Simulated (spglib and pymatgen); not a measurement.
Space group Fm-3m (No. 225); a = b = c = 9.076 Å, α = β = γ = 90.00°

```
atom  site  symmetry       x       y       z
----  ----  --------  ------  ------  ------
Rb      8c      -43m  0.2500  0.2500  0.2500
Rb      4b      m-3m  0.5000  0.5000  0.5000
V       4a      m-3m  0.0000  0.0000  0.0000
F      24e      4m.m  0.0000  0.0000  0.2137
```

Question: Which lines does a powder of this crystal give with Cu Kα radiation (λ = 1.54184 Å)?

Answer: Simulated powder pattern, Cu Kα, λ = 1.54184 Å (kinematic, ideal powder, no thermal factors, no anomalous dispersion; the 30 strongest lines at most, above 1 %, up to 2θ = 90°):

| 2θ (°) | d (Å) | I/Imax (%) | hkl |
|---|---|---|---|
| 27.80 | 3.209 | 100 | (220) |
| 32.73 | 2.736 | 3.2 | (311) |
| 34.22 | 2.620 | 10 | (222) |
| 39.73 | 2.269 | 41 | (400) |
| 43.46 | 2.082 | 4.4 | (331) |
| 49.18 | 1.853 | 37 | (422) |
| 52.38 | 1.747 | 1.6 | (333)+(511) |
| 57.44 | 1.604 | 24 | (440) |
| 64.99 | 1.435 | 20 | (620) |
| 68.59 | 1.368 | 2.0 | (622) |
| 72.10 | 1.310 | 7.1 | (444) |
| 78.94 | 1.213 | 22 | (642) |
| 81.45 | 1.182 | 1.6 | (731)+(553) |
| 85.61 | 1.134 | 3.3 | (800) |
| 88.10 | 1.109 | 1.1 | (733) |

Structure: Materials Project mp-1113821, relaxed with DFT. (spglib and pymatgen; tolerance 0.01 Å.)
